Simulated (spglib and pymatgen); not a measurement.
**DyBi in Fm-3m**

Space group Fm-3m (No. 225); a = b = c = 6.3094 Å, α = β = γ = 90.00°

```json
[
 {"atom": "Dy", "site": "4b", "symmetry": "m-3m", "x": "0.5000", "y": "0.5000", "z": "0.5000"},
 {"atom": "Bi", "site": "4a", "symmetry": "m-3m", "x": "0.0000", "y": "0.0000", "z": "0.0000"}
]
```

Q: Do the factor-group analysis of the Γ-point phonons.

A: Point group m-3m, 2 atoms in the primitive cell, 6 modes. Γ = 2T1u. Acoustic: T1u. IR active: T1u. Raman active: none. Silent: none. (Labels as in phonopy's character tables, standard setting.)

Structure: Materials Project mp-22907, relaxed with DFT. Worked out with spglib and pymatgen to 0.01 Å.
